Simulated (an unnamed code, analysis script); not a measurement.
# NbCrP: which texture of moments is lowest, part 2 of 2

Aim: rank collinear and non-collinear patterns of moments in one cell of NbCrP.

unnamed code; PBE, PAW set soft_1.

So far, integrated |m| (μB): step 2 (starting state) 6.31.

## Step 4: Start: ferro

Level of this step: unnamed-code DFT on spinors from a typed pattern of moment directions; PBE, PAW set soft_1; PAW set soft_1 (unnamed code).

The parallel pattern comes first.

The input, input.yaml:

```yaml
crystal:
  lattice:
    - [0.0, -3.53608222, 0.0]
    - [-6.2884547106, 0.0, 0.0]
    - [0.0, 0.0, -7.4213666007]
  atoms:
    - { symbol: Nb, position: [0.75, 0.46994424, 0.17329422] }
    - { symbol: Nb, position: [0.75, 0.96994424, 0.32670578] }
    - { symbol: Nb, position: [0.25, 0.03005576, 0.67329423] }
    - { symbol: Nb, position: [0.25, 0.53005576, 0.82670577] }
    - { symbol: Cr, position: [0.25, 0.64297844, 0.43779338], spin: 1.27, spin_axis: [0.0, 0.0, 1.0] }
    - { symbol: Cr, position: [0.75, 0.85702156, 0.93779338], spin: 1.27, spin_axis: [0.0, 0.0, 1.0] }
    - { symbol: Cr, position: [0.25, 0.14297844, 0.06220662], spin: 1.27, spin_axis: [0.0, 0.0, 1.0] }
    - { symbol: Cr, position: [0.75, 0.35702156, 0.56220662], spin: 1.27, spin_axis: [0.0, 0.0, 1.0] }
    - { symbol: P, position: [0.75, 0.73009268, 0.62941959] }
    - { symbol: P, position: [0.75, 0.23009268, 0.87058041] }
    - { symbol: P, position: [0.25, 0.26990732, 0.37058041] }
    - { symbol: P, position: [0.25, 0.76990732, 0.12941959] }
kpoints:
  mp_grid: { grid: [11, 6, 5] }
hamiltonian:
  xc: pbe
  pseudopotentials: { kind: paw, paw: { folder: soft_1 } }
scf:
  occupations: { method: fermi_dirac, width: 0.05 }
  max_iter: 120
  convergence: { dr2_threshold: 1.0e-08 }
  lower_state_search: "off"
basis:
  ecutwfc: 420.0
magnetization:
  noncollinear: true
```

The run is started by

```bash
$ dft run input.yaml --threads 2 --pin off --max-ram 5632MiB --backend cpu --events-out ev --progress --plain --runs-dir out
```

Numbers of over 12 decimals in the logs are rounded to 6 here.

The program printed:

```text
[...]
Crystal: 12 atoms, lattice volume = 165.025 Å³
Basis set: ecut = 420 eV, 3215 PW (Γ)
Bands: 154, of which v1, the nominal top of the filled ones, is band 128 counted from 1 (127 counted from 0)
Symmetry: 8 space group operations + 8 with time reversal
Moments: of one size on atoms that these operations exchange, one fixing the others by the rotation that the starting moments gave each, and all in one plane where the starting moments lie in one or along one axis (crystal.symmetry.detect: false holds none)
k-points: 72 of 330
[...]
Starting moments: Σ|m| = 5.08 μB on 4 of 12 sites
[...]
SCF iter   1: F=—  HF=-34762.516149 eV  |F-HF|=—  |Δ(HF+E_count)|=         —  Δρ=1.70e-1  dr2=5.27e1  dr2_m=1.56e0  ethr=3.10e-3  |M|=3.25e0 ∫|m|=3.45e0 μB  |m|>n=0.0e0 m-floor=0.0e0 τ_xc=0.0e0  β_m=0.30  ⟨swp⟩=6.1  Hψ=43288  notcnv=0  defer=5
[...]
spin=Noncollinear: Kerker preconditioning applied to the charge; magnetization (m_x, m_y, m_z) channels mix plain (no charge-response kernel on spin).
SCF iter   2: F=—  HF=-34755.454140 eV  |F-HF|=—  |Δ(HF+E_count)|=    7.06e0  Δρ=7.47e-2  dr2=1.88e1  dr2_m=8.83e-2  ethr=3.10e-3  |M|=4.71e0 ∫|m|=4.97e0 μB  |m|>n=0.0e0 m-floor=0.0e0 τ_xc=0.0e0  β_m=1.00  ⟨swp⟩=4.0  Hψ=26967  notcnv=0  defer=403
[...]
SCF iter  17: F=-34751.935651 eV  HF=-34751.935651 eV  |F-HF|=0.00e0  |Δ(HF+E_count)|=  7.49e-10  Δρ=2.55e-7  dr2=6.49e-11  dr2_m=2.46e-11  ethr=4.94e-12  |M|=5.74e0 ∫|m|=6.29e0 μB  |m|>n=0.0e0 m-floor=0.0e0 τ_xc=0.0e0  ⟨swp⟩=1.0  Hψ=25210  notcnv=0
SCF 1 converged in 17 iterations: F = -34751.935651 eV  dr2 = 6.49e-11
[...]
SCF converged after 17 iterations
Stability not checked: this state was not tested for a lower state beside it, because this non-collinear magnet's GGA is evaluated by the locally collinear projection, under which the energy is not smooth in the magnetisation (locally_collinear_gga; see scf.lower_state_search)
an eigenvalue changed by more than its tolerance at an iteration that met the thresholds in force, so the SCF went on 1 time: the last check found none over its tolerance
Magnetization: |M| = 5.7444 μB,  M = (+0.0000, +0.0000, +5.7444) μB
Absolute magnetization: 6.3134 μB (∫|m|, with the PAW one-centre terms)
Moment direction: held on its axis by an average over the rotations of spin about it
  site 0: m = (+0.0000, +0.0000, -0.0122) μB, |m| = 0.0122 μB  (R = 1.07 Å)
  site 1: m = (+0.0000, +0.0000, -0.0122) μB, |m| = 0.0122 μB  (R = 1.07 Å)
  site 2: m = (+0.0000, +0.0000, -0.0122) μB, |m| = 0.0122 μB  (R = 1.07 Å)
  site 3: m = (+0.0000, +0.0000, -0.0122) μB, |m| = 0.0122 μB  (R = 1.07 Å)
  site 4: m = (+0.0000, +0.0000, +1.2722) μB, |m| = 1.2722 μB  (R = 0.96 Å)
  site 5: m = (+0.0000, +0.0000, +1.2722) μB, |m| = 1.2722 μB  (R = 0.96 Å)
  site 6: m = (+0.0000, +0.0000, +1.2722) μB, |m| = 1.2722 μB  (R = 0.96 Å)
  site 7: m = (+0.0000, +0.0000, +1.2722) μB, |m| = 1.2722 μB  (R = 0.96 Å)
  site 8: m = (+0.0000, +0.0000, -0.0079) μB, |m| = 0.0079 μB  (R = 0.96 Å)
  site 9: m = (+0.0000, +0.0000, -0.0079) μB, |m| = 0.0079 μB  (R = 0.96 Å)
  site 10: m = (+0.0000, +0.0000, -0.0079) μB, |m| = 0.0079 μB  (R = 0.96 Å)
  site 11: m = (+0.0000, +0.0000, -0.0079) μB, |m| = 0.0079 μB  (R = 0.96 Å)
Free energy (F): -34751.935651 eV
[...]
Internal energy: -34751.854448 eV  (E = F + TS)
E sigma→0 (E₀):  -34751.895050 eV
Entropy (-TS):   -0.081203 eV (-6.767 meV/atom)
Fermi energy:    17.679261 eV
[...]
```

Run time: 7.8 min. Hardware: 2 threads of Intel Xeon at 2.70GHz, shared host; peak memory 2.8 GiB; 16 min of CPU time.

It ends ferromagnetic; the largest site carries 1.27 μB.

Spin moment in the atom's sphere by atom:

| atom | x (μB) | y (μB) | z (μB) | size |
| --- | --- | --- | --- | --- |
| Nb1 | 0.00 | 0.00 | -0.01 | 0.01 |
| Nb2 | 0.00 | 0.00 | -0.01 | 0.01 |
| Nb3 | 0.00 | 0.00 | -0.01 | 0.01 |
| Nb4 | 0.00 | 0.00 | -0.01 | 0.01 |
| Cr5 | 0.00 | 0.00 | 1.27 | 1.27 |
| Cr6 | 0.00 | 0.00 | 1.27 | 1.27 |
| Cr7 | 0.00 | 0.00 | 1.27 | 1.27 |
| Cr8 | 0.00 | 0.00 | 1.27 | 1.27 |
| P9 | 0.00 | 0.00 | -0.01 | 0.01 |
| P10 | 0.00 | 0.00 | -0.01 | 0.01 |
| P11 | 0.00 | 0.00 | -0.01 | 0.01 |
| P12 | 0.00 | 0.00 | -0.01 | 0.01 |

## Step 5: Start: tetrahedral

A symmetric pattern; a run keeps it where it is stationary.

input.yaml, the sections that differ from step 4:

```yaml
crystal:
  lattice:
    - [0.0, -3.53608222, 0.0]
    - [-6.2884547106, 0.0, 0.0]
    - [0.0, 0.0, -7.4213666007]
  atoms:
    - { symbol: Nb, position: [0.75, 0.46994424, 0.17329422] }
    - { symbol: Nb, position: [0.75, 0.96994424, 0.32670578] }
    - { symbol: Nb, position: [0.25, 0.03005576, 0.67329423] }
    - { symbol: Nb, position: [0.25, 0.53005576, 0.82670577] }
    - { symbol: Cr, position: [0.25, 0.64297844, 0.43779338], spin: 1.27, spin_axis: [0.57735, 0.57735, 0.57735] }
    - { symbol: Cr, position: [0.75, 0.85702156, 0.93779338], spin: 1.27, spin_axis: [0.57735, -0.57735, -0.57735] }
    - { symbol: Cr, position: [0.25, 0.14297844, 0.06220662], spin: 1.27, spin_axis: [-0.57735, 0.57735, -0.57735] }
    - { symbol: Cr, position: [0.75, 0.35702156, 0.56220662], spin: 1.27, spin_axis: [-0.57735, -0.57735, 0.57735] }
    - { symbol: P, position: [0.75, 0.73009268, 0.62941959] }
    - { symbol: P, position: [0.75, 0.23009268, 0.87058041] }
    - { symbol: P, position: [0.25, 0.26990732, 0.37058041] }
    - { symbol: P, position: [0.25, 0.76990732, 0.12941959] }
output:
  write_density: true
  write_potential: true
  elf: true
  volumetric_format: npy
# kpoints, hamiltonian, scf, basis, magnetization: as in step 4
```

The program printed:

```text
[...]
Crystal: 12 atoms, lattice volume = 165.025 Å³
Basis set: ecut = 420 eV, 3215 PW (Γ)
Bands: 154, of which v1, the nominal top of the filled ones, is band 128 counted from 1 (127 counted from 0)
Symmetry: 8 space group operations
[...]
k-points: 72 of 330
[...]
Starting moments: Σ|m| = 5.08 μB on 4 of 12 sites
[...]
k-point 0: bands = [... 124 lower, 17.3173, 17.3173, 17.4777, 17.4777, 17.8172, 17.8172, 17.9070, 17.9070, ... 22 higher]
  k-point 1: bands = [... 124 lower, 17.3079, 17.3079, 17.3240, 17.3240, 17.9266, 17.9267, 17.9498, 17.9498, ... 22 higher]
  k-point 2: bands = [... 124 lower, 17.3504, 17.3505, 17.5041, 17.5041, 17.8473, 17.8473, 18.0613, 18.0613, ... 22 higher]
  k-point 71: bands = [... 124 lower, 17.6198, 17.6243, 17.7279, 17.7404, 17.9728, 17.9764, 18.1163, 18.1301, ... 22 higher]
[key lines of the parts left out:]
SCF converged after 33 iterations
Magnetization: |M| = 0.0000 μB,  M = (-0.0000, +0.0000, +0.0000) μB
Free energy (F): -34751.822399 eV
Fermi energy:    17.694217 eV
```

Elapsed: 16 min, on 2 threads; peak memory 2.8 GiB; 32 min of CPU time.

It ends coplanar compensated; the largest site carries 1.09 μB.

Spin moment in the atom's sphere by atom:

| atom | x (μB) | y (μB) | z (μB) | size |
| --- | --- | --- | --- | --- |
| Nb1 | 0.01 | 0.00 | -0.01 | 0.01 |
| Nb2 | -0.01 | 0.00 | 0.01 | 0.01 |
| Nb3 | 0.01 | 0.00 | 0.01 | 0.01 |
| Nb4 | -0.01 | 0.00 | -0.01 | 0.01 |
| Cr5 | 0.84 | 0.00 | 0.69 | 1.09 |
| Cr6 | 0.84 | 0.00 | -0.69 | 1.09 |
| Cr7 | -0.84 | 0.00 | -0.69 | 1.09 |
| Cr8 | -0.84 | 0.00 | 0.69 | 1.09 |
| P9 | 0.00 | 0.00 | 0.00 | 0.00 |
| P10 | 0.00 | 0.00 | 0.00 | 0.00 |
| P11 | 0.00 | 0.00 | 0.00 | 0.00 |
| P12 | 0.00 | 0.00 | 0.00 | 0.00 |

## Step 6: Start: collinear ++--

input.yaml, the sections that differ from step 5:

```yaml
crystal:
  lattice:
    - [0.0, -3.53608222, 0.0]
    - [-6.2884547106, 0.0, 0.0]
    - [0.0, 0.0, -7.4213666007]
  atoms:
    - { symbol: Nb, position: [0.75, 0.46994424, 0.17329422] }
    - { symbol: Nb, position: [0.75, 0.96994424, 0.32670578] }
    - { symbol: Nb, position: [0.25, 0.03005576, 0.67329423] }
    - { symbol: Nb, position: [0.25, 0.53005576, 0.82670577] }
    - { symbol: Cr, position: [0.25, 0.64297844, 0.43779338], spin: 1.27, spin_axis: [0.0, 0.0, 1.0] }
    - { symbol: Cr, position: [0.75, 0.85702156, 0.93779338], spin: 1.27, spin_axis: [0.0, 0.0, 1.0] }
    - { symbol: Cr, position: [0.25, 0.14297844, 0.06220662], spin: 1.27, spin_axis: [0.0, 0.0, -1.0] }
    - { symbol: Cr, position: [0.75, 0.35702156, 0.56220662], spin: 1.27, spin_axis: [0.0, 0.0, -1.0] }
    - { symbol: P, position: [0.75, 0.73009268, 0.62941959] }
    - { symbol: P, position: [0.75, 0.23009268, 0.87058041] }
    - { symbol: P, position: [0.25, 0.26990732, 0.37058041] }
    - { symbol: P, position: [0.25, 0.76990732, 0.12941959] }
# kpoints, hamiltonian, scf, basis, magnetization: as in step 5
# output: removed
```

The program printed:

```text
[...]
Crystal: 12 atoms, lattice volume = 165.025 Å³
Basis set: ecut = 420 eV, 3215 PW (Γ)
Bands: 154, of which v1, the nominal top of the filled ones, is band 128 counted from 1 (127 counted from 0)
Symmetry: 8 space group operations + 8 with time reversal
[...]
k-points: 72 of 330
[...]
Starting moments: Σ|m| = 5.08 μB on 4 of 12 sites
[...]
site 9: m = (+0.0000, +0.0000, +0.0054) μB, |m| = 0.0054 μB  (R = 0.96 Å)
  site 10: m = (+0.0000, +0.0000, +0.0054) μB, |m| = 0.0054 μB  (R = 0.96 Å)
  site 11: m = (+0.0000, +0.0000, -0.0054) μB, |m| = 0.0054 μB  (R = 0.96 Å)
Free energy (F): -34751.819070 eV
[...]
Internal energy: -34751.724059 eV  (E = F + TS)
E sigma→0 (E₀):  -34751.771565 eV
Entropy (-TS):   -0.095012 eV (-7.918 meV/atom)
Fermi energy:    17.698003 eV
[...]
[key lines of the parts left out:]
SCF converged after 16 iterations
Magnetization: |M| = 0.0000 μB,  M = (+0.0000, +0.0000, -0.0000) μB
```

It took 6.5 min on 2 threads; peak memory 2.8 GiB; 13 min of CPU time.

It ends antiferromagnetic; the largest site carries 1.09 μB.

Spin moment in the atom's sphere by atom:

| atom | x (μB) | y (μB) | z (μB) | size |
| --- | --- | --- | --- | --- |
| Nb1 | 0.00 | 0.00 | 0.01 | 0.01 |
| Nb2 | 0.00 | 0.00 | -0.01 | 0.01 |
| Nb3 | 0.00 | 0.00 | 0.01 | 0.01 |
| Nb4 | 0.00 | 0.00 | -0.01 | 0.01 |
| Cr5 | 0.00 | 0.00 | 1.09 | 1.09 |
| Cr6 | 0.00 | 0.00 | 1.09 | 1.09 |
| Cr7 | 0.00 | 0.00 | -1.09 | 1.09 |
| Cr8 | 0.00 | 0.00 | -1.09 | 1.09 |
| P9 | 0.00 | 0.00 | -0.01 | 0.01 |
| P10 | 0.00 | 0.00 | 0.01 | 0.01 |
| P11 | 0.00 | 0.00 | 0.01 | 0.01 |
| P12 | 0.00 | 0.00 | -0.01 | 0.01 |

## Step 7: Start: random 1

Random directions favour no pattern, so the moments can find one that was not thought of.

input.yaml, the sections that differ from step 6:

```yaml
crystal:
  lattice:
    - [0.0, -3.53608222, 0.0]
    - [-6.2884547106, 0.0, 0.0]
    - [0.0, 0.0, -7.4213666007]
  atoms:
    - { symbol: Nb, position: [0.75, 0.46994424, 0.17329422] }
    - { symbol: Nb, position: [0.75, 0.96994424, 0.32670578] }
    - { symbol: Nb, position: [0.25, 0.03005576, 0.67329423] }
    - { symbol: Nb, position: [0.25, 0.53005576, 0.82670577] }
    - { symbol: Cr, position: [0.25, 0.64297844, 0.43779338], spin: 1.27, spin_axis: [-0.310185, 0.727118, 0.612442] }
    - { symbol: Cr, position: [0.75, 0.85702156, 0.93779338], spin: 1.27, spin_axis: [0.976267, -0.187769, 0.107913] }
    - { symbol: Cr, position: [0.25, 0.14297844, 0.06220662], spin: 1.27, spin_axis: [0.160553, -0.908604, -0.385567] }
    - { symbol: Cr, position: [0.75, 0.35702156, 0.56220662], spin: 1.27, spin_axis: [-0.984094, -0.051464, 0.170032] }
    - { symbol: P, position: [0.75, 0.73009268, 0.62941959] }
    - { symbol: P, position: [0.75, 0.23009268, 0.87058041] }
    - { symbol: P, position: [0.25, 0.26990732, 0.37058041] }
    - { symbol: P, position: [0.25, 0.76990732, 0.12941959] }
# kpoints, hamiltonian, scf, basis, magnetization: as in step 6
```

The program printed:

```text
Engine: dft, x86_64-unknown-linux-gnu
Pseudopotentials: kind: paw
Pseudopotential: Nb, paw, valence charge 13, recommended cutoff 420 eV (normal), soft_1/Nb.paw
Pseudopotential: Cr, paw, valence charge 14, recommended cutoff 420 eV (normal), soft_1/Cr.paw
Pseudopotential: P, paw, valence charge 5, recommended cutoff 420 eV (normal), soft_1/P.paw
Functional definition: PBE
  parameter kappa = 0.804
  parameter beta = 0.066725
  exchange = pbe_x(kappa = kappa, mu = beta*pi^2/3)
  correlation = pbe_c(beta = beta)
[...]
SCF iter  86: F=—  HF=-34751.822440 eV  |F-HF|=—  |Δ(HF+E_count)|=   5.55e-5  Δρ=4.95e-4  dr2=6.27e-5  dr2_m=1.86e-4  ethr=1.02e-9  |M|=5.48e-1 ∫|m|=5.42e0 μB  |m|>n=0.0e0 m-floor=0.0e0 τ_xc=7.5e-2 mc-row=0.0e0  β_m=0.16  ⟨swp⟩=5.4  Hψ=86853  notcnv=0  defer=814  recentre
SCF iter  87: F=—  HF=-34751.822511 eV  |F-HF|=—  |Δ(HF+E_count)|=   7.14e-5  Δρ=3.90e-4  dr2=1.23e-5  dr2_m=1.07e-4  ethr=1.02e-9  |M|=4.89e-1 ∫|m|=5.41e0 μB  |m|>n=0.0e0 m-floor=0.0e0 τ_xc=6.8e-2 mc-row=0.0e0  β_m=0.28  ⟨swp⟩=4.1  Hψ=67916  notcnv=0  defer=814
```

It took 77 min on 2 threads; peak memory 5.3 GiB.

The run was cut off at the time left to it in the session, and no result is taken from it.

## Step 8: Start: collinear +-+-

input.yaml, the sections that differ from step 7:

```yaml
crystal:
  lattice:
    - [0.0, -3.53608222, 0.0]
    - [-6.2884547106, 0.0, 0.0]
    - [0.0, 0.0, -7.4213666007]
  atoms:
    - { symbol: Nb, position: [0.75, 0.46994424, 0.17329422] }
    - { symbol: Nb, position: [0.75, 0.96994424, 0.32670578] }
    - { symbol: Nb, position: [0.25, 0.03005576, 0.67329423] }
    - { symbol: Nb, position: [0.25, 0.53005576, 0.82670577] }
    - { symbol: Cr, position: [0.25, 0.64297844, 0.43779338], spin: 1.27, spin_axis: [0.0, 0.0, 1.0] }
    - { symbol: Cr, position: [0.75, 0.85702156, 0.93779338], spin: 1.27, spin_axis: [0.0, 0.0, -1.0] }
    - { symbol: Cr, position: [0.25, 0.14297844, 0.06220662], spin: 1.27, spin_axis: [0.0, 0.0, 1.0] }
    - { symbol: Cr, position: [0.75, 0.35702156, 0.56220662], spin: 1.27, spin_axis: [0.0, 0.0, -1.0] }
    - { symbol: P, position: [0.75, 0.73009268, 0.62941959] }
    - { symbol: P, position: [0.75, 0.23009268, 0.87058041] }
    - { symbol: P, position: [0.25, 0.26990732, 0.37058041] }
    - { symbol: P, position: [0.25, 0.76990732, 0.12941959] }
# kpoints, hamiltonian, scf, basis, magnetization: as in step 7
```

The program printed:

```text
[...]
Crystal: 12 atoms, lattice volume = 165.025 Å³
Basis set: ecut = 420 eV, 3215 PW (Γ)
Bands: 154, of which v1, the nominal top of the filled ones, is band 128 counted from 1 (127 counted from 0)
Symmetry: 8 space group operations + 8 with time reversal
[...]
k-points: 72 of 330
[...]
Starting moments: Σ|m| = 5.08 μB on 4 of 12 sites
[...]
site 9: m = (+0.0000, +0.0000, +0.0029) μB, |m| = 0.0029 μB  (R = 0.96 Å)
  site 10: m = (+0.0000, +0.0000, -0.0029) μB, |m| = 0.0029 μB  (R = 0.96 Å)
  site 11: m = (+0.0000, +0.0000, -0.0029) μB, |m| = 0.0029 μB  (R = 0.96 Å)
Free energy (F): -34751.754602 eV
[...]
Internal energy: -34751.647283 eV  (E = F + TS)
E sigma→0 (E₀):  -34751.700942 eV
Entropy (-TS):   -0.107319 eV (-8.943 meV/atom)
Fermi energy:    17.718713 eV
[...]
[key lines of the parts left out:]
SCF converged after 17 iterations
Magnetization: |M| = 0.0000 μB,  M = (+0.0000, +0.0000, -0.0000) μB
```

Elapsed: 6 min, on 2 threads; peak memory 2.8 GiB; 12 min of CPU time.

It ends antiferromagnetic; the largest site carries 0.909 μB.

## Step 9: Start: random 2

input.yaml, the sections that differ from step 8:

```yaml
crystal:
  lattice:
    - [0.0, -3.53608222, 0.0]
    - [-6.2884547106, 0.0, 0.0]
    - [0.0, 0.0, -7.4213666007]
  atoms:
    - { symbol: Nb, position: [0.75, 0.46994424, 0.17329422] }
    - { symbol: Nb, position: [0.75, 0.96994424, 0.32670578] }
    - { symbol: Nb, position: [0.25, 0.03005576, 0.67329423] }
    - { symbol: Nb, position: [0.25, 0.53005576, 0.82670577] }
    - { symbol: Cr, position: [0.25, 0.64297844, 0.43779338], spin: 1.27, spin_axis: [-0.243792, 0.885632, 0.395249] }
    - { symbol: Cr, position: [0.75, 0.85702156, 0.93779338], spin: 1.27, spin_axis: [0.783754, -0.598806, -0.164803] }
    - { symbol: Cr, position: [0.25, 0.14297844, 0.06220662], spin: 1.27, spin_axis: [-0.950268, 0.280594, -0.135123] }
    - { symbol: Cr, position: [0.75, 0.35702156, 0.56220662], spin: 1.27, spin_axis: [-0.250875, 0.641708, 0.724757] }
    - { symbol: P, position: [0.75, 0.73009268, 0.62941959] }
    - { symbol: P, position: [0.75, 0.23009268, 0.87058041] }
    - { symbol: P, position: [0.25, 0.26990732, 0.37058041] }
    - { symbol: P, position: [0.25, 0.76990732, 0.12941959] }
# kpoints, hamiltonian, scf, basis, magnetization: as in step 8
```

The program printed:

```text
[...]
Crystal: 12 atoms, lattice volume = 165.025 Å³
Basis set: ecut = 420 eV, 3215 PW (Γ)
Bands: 154, of which v1, the nominal top of the filled ones, is band 128 counted from 1 (127 counted from 0)
Symmetry: 2 space group operations
[...]
k-points: 180 of 330
[...]
Starting moments: Σ|m| = 5.08 μB on 4 of 12 sites
[...]
site 9: m = (+0.0003, -0.0058, -0.0053) μB, |m| = 0.0079 μB  (R = 0.96 Å)
  site 10: m = (+0.0003, -0.0058, -0.0053) μB, |m| = 0.0079 μB  (R = 0.96 Å)
  site 11: m = (+0.0003, -0.0058, -0.0053) μB, |m| = 0.0079 μB  (R = 0.96 Å)
Free energy (F): -34751.935651 eV
[...]
Internal energy: -34751.854447 eV  (E = F + TS)
E sigma→0 (E₀):  -34751.895049 eV
Entropy (-TS):   -0.081204 eV (-6.767 meV/atom)
Fermi energy:    17.679263 eV
[...]
[key lines of the parts left out:]
SCF converged after 40 iterations
Magnetization: |M| = 5.7443 μB,  M = (-0.2272, +4.2231, +3.8873) μB
```

It took 35 min on 2 threads; peak memory 5.3 GiB; 69 min of CPU time.

It ends ferromagnetic; the largest site carries 1.27 μB.

## Step 10: The textures side by side

The last two columns average e·e over the pairs of the two nearest shells of magnetic atoms: 1 is parallel, −1 opposed.

The states reached:

| start | final state | energy (meV/magnetic atom) | net moment (μB/cell) | mean moment (μB) | least moment (μB) | typed angles to the first (deg) | final angles to the first (deg) | triple product of the first three | mean cosine, nearest magnetic neighbours | second shell |
| --- | --- | --- | --- | --- | --- | --- | --- | --- | --- | --- |
| ferro | ferromagnetic | 0 | 5.744 | 1.272 | 1.272 | 0 0 0 | 0 0 0 | 0 | 1 | 1 |
| tetrahedral | coplanar compensated | 28.31 | 0 | 1.093 | 1.093 | 109 109 109 | 79 180 101 | 0.001 | -0.19 | 1 |
| collinear ++-- | antiferromagnetic | 29.15 | 0 | 1.087 | 1.087 | 0 180 180 | 0 180 180 | 0 | -1 | 1 |
| collinear +-+- | antiferromagnetic | 45.26 | 0 | 0.9087 | 0.9087 | 180 0 180 | 180 0 180 | 0 | -1 | 1 |
| random 2 | ferromagnetic | 0 | 5.744 | 1.272 | 1.272 | 142 65 24 | 0 0 0 | 0 | 1 | 1 |

## Step 11: Summary of results

* lowest state found: ferromagnetic
* mean cosine between nearest magnetic neighbours there: 1.0
* net moment of the lowest state: 5.74 μB a cell
* mean moment in the lowest state: 1.27 μB

What this shows: The lowest state found is ferromagnetic, reached from the start «ferro», 28.3 meV a magnetic atom under the next one (coplanar compensated). 2 of the 5 converged starts end within 0.1 meV of the lowest. 2 starts left the typed angles, so their energies belong to the state reached. No result came from «random 1». Without spin–orbit coupling only the angles between moments count. Only the listed patterns were tried. The 6 spinor runs took 2.5 h of wall time, added up. Energies are free energies at a smearing of 0.05 eV, and with partly filled levels differences shift, at times strongly, as the smearing goes to zero. In doubt: the program's search for lower states was switched off, so a lower magnetic state than those reached may exist.

[Logs and program files are shortened in this print: banners, set-up blocks, solver, clock and traceback lines can be left out without a mark of their own.]

[Logs are printed without paths, hosts, clocks, repeated set-up lines and the standing remarks that a program may print on its own settings, such as how far it seeks lower states.]

[Hosts, paths, dates, database ids (printed as entryN), source tags and the programs' standing remarks are cut or masked in the printed files.]
